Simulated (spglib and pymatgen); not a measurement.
# EuAl₄ in I4/mmm

Space group I4/mmm (No. 139); a = 4.3359 Å, b = 4.3359 Å, c = 11.1919 Å, α = 90.00°, β = 90.00°, γ = 90.00°

```tsv
atom	site	symmetry	x	y	z
Eu	2a	4/mmm	0.0000	0.0000	0.0000
Al	4d	-4m2	0.0000	0.5000	0.2500
Al	4e	4mm	0.0000	0.0000	0.3858
```

Problem. Do the factor-group analysis of the Γ-point phonons.

Solution. Point group 4/mmm, 5 atoms in the primitive cell, 15 modes. Γ = A1g + B1g + 2Eg + 3A2u + 3Eu. Acoustic: A2u + Eu. IR active: 2A2u + 2Eu. Raman active: A1g + B1g + 2Eg. Silent: none. (Labels as in phonopy's character tables, standard setting.)

Structure: Materials Project mp-582799, relaxed with DFT. Worked out with spglib and pymatgen to 0.01 Å.
